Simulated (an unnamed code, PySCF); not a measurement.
Molecule: Li3, charge 0, multiplicity 2. It need not be the lowest isomer of its formula. 
Coordinates optimised at B3LYP-D3(BJ)/def2-TZVP (unnamed code):
```xyz
3

Li    -1.1991    -0.8538     0.0158
Li     1.5842    -0.9560    -0.0058
Li    -0.3851     1.8097    -0.0100
```
Charge 0, spin multiplicity 2.

Property: atomisation energy (electronic, to ground-state atoms), in eV. Correlated levels leave the core frozen unless marked. UHF or UKS for open shells. Spin-orbit coupling is left out. No relativistic terms. CBS(X,Y): correlation extrapolated as X^-3; Hartree-Fock from the larger set.

| level | program | atomisation energy (eV) | minus last row |
|---|---|---|---|
| HF/6-31G | unnamed code | 0.46 | -1.18 |
| TPSS/def2-TZVPD | PySCF | 1.65 | 0.01 |
| r2SCAN/def2-TZVPD | unnamed code | 1.42 | -0.22 |
| B3LYP-D3(BJ)/def2-TZVPD | unnamed code + dftd3 | 1.45 | -0.19 |
| MN15/def2-TZVPD | PySCF | 1.53 | -0.11 |
| SCS-MP2/6-31G* | unnamed code | 0.97 | -0.67 |
| CCSD(T)/CBS(def2-TZVPPD,def2-QZVPPD) | unnamed code | 1.64 | 0.00 |

The UHF reference is spin-contaminated (<S^2> 0.48 over the pure value in the largest basis). The T1 diagnostic of CCSD in the largest basis is 0.146, which is high, so the coupled-cluster rows are less sure than usual.
